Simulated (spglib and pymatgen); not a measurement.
```cif
data_Al2Cl8Cu2
_chemical_formula_sum 'Al2 Cu2 Cl8'
_space_group_name_H-M_alt 'P-42c'
_space_group_IT_number 112
_space_group_name_Hall 'P -4 2c'
_cell_length_a 5.43511
_cell_length_b 5.43511
_cell_length_c 9.97694
_cell_angle_alpha 90.000
_cell_angle_beta 90.000
_cell_angle_gamma 90.000
loop_
_atom_site_label
_atom_site_type_symbol
_atom_site_symmetry_multiplicity
_atom_site_Wyckoff_symbol
_atom_site_fract_x
_atom_site_fract_y
_atom_site_fract_z
_atom_site_occupancy
Al1 Al 2 d 0.00000 0.50000 0.25000 1
Cu1 Cu 2 e 0.00000 0.00000 0.00000 1
Cl1 Cl 8 n 0.23288 0.27170 0.37249 1
```

Q: Do the factor-group analysis of the Γ-point phonons.

A: Point group -42m, 12 atoms in the primitive cell, 36 modes. Γ = 3A1 + 4A2 + 4B1 + 5B2 + 10E. Acoustic: B2 + E. IR active: 4B2 + 9E. Raman active: 3A1 + 4B1 + 4B2 + 9E. Silent: 4A2. (Labels as in phonopy's character tables, standard setting.)

Q: Can this crystal be polar, piezoelectric or chiral, and how many independent tensor components has it?

A: 
- Point group = -42m
- Centre of inversion = no
- Chiral (Sohncke) group = no
- Spontaneous polarisation = forbidden
- Dielectric tensor = 2 independent; non-zero ε11, ε22, ε33
- Piezoelectric tensor = 2 independent; non-zero d14, d25, d36
- Elastic tensor = 6 independent; non-zero C11, C12, C13, C22, C23, C33, C44, C55, C66

(Cartesian frame: a along x, b in the xy plane; Voigt indices.)

The structure is the DFT-relaxed one (GGA, GGA+U or r2SCAN) of Materials Project entry mp-28020. By spglib and pymatgen, symprec 0.01 Å.
